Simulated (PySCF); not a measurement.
Gas-phase reaction: SiH4 + SiF2 → 2 SiH2F

Method: PySCF energies plus ideal-gas RRHO corrections (1 bar). † marks an energy on the PBE0/def2-TZVP geometry and frequencies. MP2 and CCSD(T) freeze the core. Open shells (unrestricted): SiH2F (multiplicity 2); the rest are closed-shell singlets. SiH2F: computed as isolated molecules; such fragments, hydroxides, amides, oligomers or adducts are transient or little studied in the gas. MP2 isn't extrapolated to the basis-set limit. CCSD(T) isn't extrapolated to the basis-set limit.

```
level                ΔH°(298 K), kJ
-------------------  --------------
CCSD(T)/def2-TZVPP†             ___
HF/def2-TZVP†                   147
M06-2X/def2-TZVP†               220
MP2/def2-TZVPP†                 222
LDA/def2-TZVP†                  ___
```

Question: Complete the blanks.

Answer: 
- CCSD(T)/def2-TZVPP†, ΔH°(298 K), kJ: 234
- LDA/def2-TZVP†, ΔH°(298 K), kJ: 240
